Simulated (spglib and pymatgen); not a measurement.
Space group R-3c, hexagonal axes (No. 167); a = 9.027 Å, b = 9.027 Å, c = 22.109 Å, α = 90.00°, β = 90.00°, γ = 120.00°

```tsv
atom	site	symmetry	x	y	z
Na	18e	.2	0.3743	0.3743	0.2500
Sc	12c	3.	0.0000	0.0000	0.1469
P	18e	.2	0.2920	0.2920	0.7500
O	36f	1	0.0309	0.2103	0.1944
O	36f	1	0.1980	0.1750	0.0914
```

Question: Which lines does a powder of this crystal give with Cu Kα radiation (λ = 1.54184 Å)?

Answer: Simulated powder pattern, Cu Kα, λ = 1.54184 Å (kinematic, ideal powder, no thermal factors, no anomalous dispersion; the 30 strongest lines at most, above 1 %, up to 2θ = 90°):

| 2θ (°) | I/Imax (%) | hkl |
|---|---|---|
| 13.87 | 50 | (0 1 -1 2) |
| 19.67 | 81 | (1 0 -1 4)+(1 1 -2 0) |
| 23.11 | 69 | (1 1 -2 3) |
| 24.15 | 40 | (0006)+(2 0 -2 2) |
| 27.96 | 39 | (0 2 -2 4) |
| 30.52 | 46 | (2 1 -3 1) |
| 31.34 | 100 | (1 1 -2 6)+(1 2 -3 2) |
| 34.42 | 61 | (3 0 -3 0)+(2 1 -3 4) |
| 41.87 | 31 | (2 2 -4 3)+(1 3 -4 1) |
| 42.49 | 10 | (3 0 -3 6)+(3 1 -4 2) |
| 44.91 | 26 | (1 3 -4 4)+(1 2 -3 8) |
| 47.23 | 49 | (2 2 -4 6)+(0 2 -2 10) |
| 49.47 | 9.2 | (0 0 0 12)+(4 0 -4 4) |
| 51.10 | 23 | (1 3 -4 7)+(3 2 -5 1) |
| 51.64 | 24 | (2 1 -3 10)+(2 3 -5 2) |
| 53.74 | 24 | (4 1 -5 0)+(3 2 -5 4) |
| 55.28 | 7.6 | (2 3 -5 5)+(4 1 -5 3) |
| 59.74 | 26 | (1 3 -4 10)+(4 1 -5 6) |
| 61.65 | 20 | (0 3 -3 12)+(3 3 -6 0) |
| 63.07 | 10 | (3 1 -4 11)+(3 3 -6 3) |
| 66.76 | 15 | (5 1 -6 1)+(4 2 -6 5) |
| 67.22 | 8.3 | (3 2 -5 10)+(1 2 -3 14) |
| 69.02 | 12 | (5 1 -6 4)+(1 0 -1 16) |
| 70.35 | 10 | (1 5 -6 5)+(2 4 -6 7) |
| 72.56 | 10 | (6 0 -6 0)+(0 2 -2 16) |
| 73.87 | 8.4 | (5 1 -6 7)+(4 3 -7 1) |
| 80.73 | 7.8 | (1 2 -3 17)+(1 6 -7 1) |
| 81.15 | 7.8 | (5 2 -7 6)+(2 3 -5 14) |
| 82.84 | 7.2 | (3 4 -7 8)+(1 6 -7 4) |
| 87.87 | 14 | (4 3 -7 10)+(3 0 -3 18) |

The structure is the DFT-relaxed one (GGA, GGA+U or r2SCAN) of Materials Project entry mp-555608. Analysis: spglib and pymatgen, 0.01 Å.
